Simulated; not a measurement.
Molecule: ScI (charge 0, singlet). 
Coordinates optimised at B3LYP-D3(BJ)/def2-TZVP:
SMILES: [Sc][I]
```xyz
2

Sc     0.0000     0.0000    -1.8694
I      0.0000     0.0000     0.7407
```

Basis-set convergence of Hartree-Fock and CCSD(T) correlation energies (hartree) with the program. Valence correlation only, unless marked. Spin-orbit coupling is left out. The frozen core is the preceding noble-gas configuration, with the filled d and f shells of earlier blocks. Past Kr the def2 sets carry scalar-relativistic core potentials.

The Hartree-Fock reference is unstable (checked in the largest basis), which strains HF and MP2. 

```tsv
basis	functions	E(HF)	E(corr, CCSD(T))
def2-SVPD	69	-1056.33944	-0.17879
def2-TZVPPD	126	-1056.44579	-0.22794
def2-QZVPPD	184	-1056.46022	-0.24961
```

Extrapolating the two largest sets (X = 3 and 4) as X^-3: E(corr) = (64·(-0.24961) - 27·(-0.22794))/37 = -0.2654 Eh, an estimate of the basis-set limit. The largest set recovers 94.0 % of it, the smallest 67.4 %.
